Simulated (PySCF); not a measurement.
Gas-phase reaction: 2 Ga2O + 6 Cl2 = 4 GaCl3 + O2

Energies from PySCF, thermal terms from the rigid-rotor harmonic-oscillator model, ideal gas at 1 bar. † marks an energy on the PBE0/def2-TZVP geometry and frequencies. MP2 and CCSD(T) freeze the core. Open shells (unrestricted): O2 (multiplicity 3); the rest are closed-shell singlets. Ga: all electrons, no relativistic terms. MP2 isn't extrapolated to the basis-set limit. CCSD(T) isn't extrapolated to the basis-set limit.

ωB97X-V/def2-TZVP† gives ΔH°(298 K) = -1691 kJ.

**Question.** What do CCSD(T)/def2-TZVPP†, MP2/def2-SVP†, ωB97M-V/def2-TZVP† give?

**Answer.** CCSD(T)/def2-TZVPP†: -1682 kJ; MP2/def2-SVP†: -1948 kJ; ωB97M-V/def2-TZVP†: -1600 kJ. For scale, ΔH°(298 K) is -1691 kJ at this level, -1600 kJ at ωB97M-V/def2-TZVP†, and runs from -1948 to -1057 kJ over the 19 levels computed.
